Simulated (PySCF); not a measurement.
Gas-phase reaction: 3 O2 + 2 c-Si3H6 → 3 H3SiOH + Si3O3

Method: PySCF energies (xtb for GFN2) plus ideal-gas RRHO corrections (1 bar). † marks an energy on the PBE0/def2-TZVP geometry and frequencies; other levels use their own. MP2 and CCSD(T) freeze the core. 6-31G* has spherical d functions here. Open shells (unrestricted): O2 (multiplicity 3); the rest are closed-shell singlets. GFN2 has no spin-polarisation term. B3LYP is the form with VWN-RPA correlation. c-Si3H6, H3SiOH, Si3O3: computed as isolated molecules; such fragments, hydroxides, amides, oligomers or adducts are transient or little studied in the gas. MP2 isn't extrapolated to the basis-set limit; its ΔH°(298 K) is -1934.1 kJ in def2-SVP and -2183.4 kJ in def2-TZVPP. CCSD(T) isn't extrapolated to the basis-set limit; its ΔH°(298 K) is -1866.8 kJ in def2-SVP and -2085.2 kJ in def2-TZVPP. The harmonic model lacks anharmonicity and excited electronic states, which grow with temperature; levels with a mode under 35 cm⁻¹ are left out. Internal rotation in H3SiOH is treated as a harmonic vibration of one conformer, which makes the entropy rough. Soft modes under 120 cm⁻¹ make the harmonic entropy rough for Si3O3.

```json
[
 {"level": "B3LYP/6-31G*", "ΔE electronic, kJ": "-1869", "ΔH°(298 K), kJ": "-1827", "ΔS°(298 K), J/K": "-125", "ΔG°(800 K), kJ": "-1721"},
 {"level": "BLYP/def2-TZVP†", "ΔE electronic, kJ": "-1992", "ΔH°(298 K), kJ": "-1949", "ΔS°(298 K), J/K": "-126", "ΔG°(800 K), kJ": "-1841"},
 {"level": "CCSD(T)/def2-SVP†", "ΔE electronic, kJ": "-1910", "ΔH°(298 K), kJ": "-1867", "ΔS°(298 K), J/K": "-126", "ΔG°(800 K), kJ": "-1759"},
 {"level": "GFN2-xTB", "ΔE electronic, kJ": "-3222", "ΔH°(298 K), kJ": "-3178", "ΔS°(298 K), J/K": "-151", "ΔG°(800 K), kJ": "-3051"},
 {"level": "HF/def2-TZVP†", "ΔE electronic, kJ": "-2029", "ΔH°(298 K), kJ": "-1985", "ΔS°(298 K), J/K": "-126", "ΔG°(800 K), kJ": "-1878"},
 {"level": "M06-2X/def2-TZVP†", "ΔE electronic, kJ": "-2199", "ΔH°(298 K), kJ": "-2155", "ΔS°(298 K), J/K": "-126", "ΔG°(800 K), kJ": "-2048"},
 {"level": "MP2/def2-TZVPP†", "ΔE electronic, kJ": "-2227", "ΔH°(298 K), kJ": "-2183", "ΔS°(298 K), J/K": "-126", "ΔG°(800 K), kJ": "-2076"},
 {"level": "PBE/def2-TZVP†", "ΔE electronic, kJ": "-1864", "ΔH°(298 K), kJ": "-1820", "ΔS°(298 K), J/K": "-126", "ΔG°(800 K), kJ": "-1713"}
]
```
ΔH° is lowest at GFN2-xTB and highest at PBE/def2-TZVP†. No reference value is set beside these.
